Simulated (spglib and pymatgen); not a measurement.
Film: Mn2Ga2S5, P-3m1 (No. 164), a = b = 3.7279 Å, c = 15.3335 Å, α = β = 90.00°, γ = 120.00°.

Substrate: GaN, P6₃mc (No. 186), a = b = 3.1889 Å, c = 5.1924 Å, α = β = 90.00°, γ = 120.00°; face (110).

How well do low-index faces of Mn2Ga2S5 match GaN (110)? Give a small common cell within about 3 % in length and 1 % in angle.

One answer among several that fit: lattice matching after Zur and McGill, cells up to 250 Å², about 3 % in length and 1 % in angle, strain as put on the film; geometry alone, chemistry at the interface ignored.

```tsv
film face	film meshes	substrate meshes	area (Å²)	side 1 (Å)	side 2 (Å)	angle (°)	strain 1 (%)	strain 2 (%)
(001)	none	–	–	–	–	–	–	–
(100)	3	6	172.1	11.05	15.58	90.0	-1.2	+1.6
(110)	none	–	–	–	–	–	–	–
(012)	none	–	–	–	–	–	–	–
```

GaN: Coordinates from mp-804 of the Materials Project (computed, not measured).

Structure: Materials Project mp-1078896, relaxed with DFT. (spglib and pymatgen; tolerance 0.01 Å.)
